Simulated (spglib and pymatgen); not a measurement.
The cell below is in an arbitrary setting: basis, origin, orientation and order of atoms are not standard.

```cif
data_Cd4La16Ni4
_chemical_formula_sum 'Cd4 La16 Ni4'
_space_group_name_H-M_alt 'P 1'
_space_group_IT_number 1
_cell_length_a 10.00871
_cell_length_b 10.00871
_cell_length_c 10.00871
_cell_angle_alpha 120.000
_cell_angle_beta 90.000
_cell_angle_gamma 60.000
loop_
_space_group_symop_operation_xyz
  'x, y, z'
loop_
_atom_site_label
_atom_site_type_symbol
_atom_site_fract_x
_atom_site_fract_y
_atom_site_fract_z
_atom_site_occupancy
Cd1 Cd 0.50596 0.78901 0.75174 1
Cd2 Cd 0.19400 0.78901 0.75174 1
Cd3 Cd 0.50596 0.47705 0.75174 1
Cd4 Cd 0.50596 0.47705 0.43978 1
La1 La 0.48937 0.51023 0.11235 1
La2 La 0.27486 0.32681 0.52064 1
La3 La 0.86657 0.13303 0.73515 1
La4 La 0.48937 0.13303 0.73515 1
La5 La 0.86657 0.13303 0.11235 1
La6 La 0.73522 0.01853 0.36650 1
La7 La 0.27486 0.93925 0.52064 1
La8 La 0.12072 0.63303 0.98100 1
La9 La 0.12072 0.63303 0.36650 1
La10 La 0.12072 0.24753 0.98100 1
La11 La 0.88730 0.32681 0.52064 1
La12 La 0.48937 0.13303 0.11235 1
La13 La 0.73522 0.63303 0.36650 1
La14 La 0.27486 0.93925 0.13308 1
La15 La 0.86657 0.75583 0.73515 1
La16 La 0.73522 0.63303 0.98100 1
Ni1 Ni 0.06981 0.91671 0.31559 1
Ni2 Ni 0.06981 0.34935 0.74823 1
Ni3 Ni 0.06981 0.34935 0.31559 1
Ni4 Ni 0.50245 0.91671 0.31559 1
```

Task: What is the symmetry of this crystal? Give space group, standard cell and sites.

Result: Cubic, point group -43m, Pearson symbol cF96; the primitive cell holds 24 atoms. Sites, in one of the equivalent choices of origin:

Space group F-43m (No. 216); a = b = c = 14.1545 Å, α = β = γ = 90.00°

```
atom  site  symmetry       x       y       z
----  ----  --------  ------  ------  ------
La     16e       .3m  0.3469  0.3469  0.3469
La     24f      2.mm  0.0000  0.0000  0.1927
La     24g      2.mm  0.2500  0.2500  0.5614
Cd     16e       .3m  0.5780  0.5780  0.5780
Ni     16e       .3m  0.1418  0.1418  0.1418
```

Coordinates from mp-1211864 of the Materials Project (computed, not measured). Worked out with spglib and pymatgen to 0.01 Å.
